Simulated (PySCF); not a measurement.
Gas-phase reaction: 3 TaOCl3 + 6 Cl = 3 TaCl5 + O3

Energies from PySCF, thermal terms from the rigid-rotor harmonic-oscillator model, ideal gas at 1 bar. † marks an energy on the PBE0/def2-TZVP geometry and frequencies; other levels use their own. MP2 freezes the core. Open shells (unrestricted): Cl (multiplicity 2); the rest are closed-shell singlets. Spin-orbit splitting is ignored; it lowers the true energy and changes the entropy of Cl. B3LYP is the form with VWN-RPA correlation. Ta: scalar-relativistic def2 core potential, no spin-orbit coupling. MP2 isn't extrapolated to the basis-set limit. Strong static correlation: O3.

MP2/def2-TZVPP† gives ΔH°(298 K) = -540 kJ.

Question: What do ωB97M-V/def2-TZVP†, PBE/def2-SVP, B3LYP/def2-TZVP† give?

Answer: ωB97M-V/def2-TZVP†: -583 kJ; PBE/def2-SVP: -738 kJ; B3LYP/def2-TZVP†: -477 kJ. For scale, ΔH°(298 K) is -540 kJ at this level, -583 kJ at ωB97M-V/def2-TZVP†, and runs from -1184 to 85 kJ over the 17 levels computed.
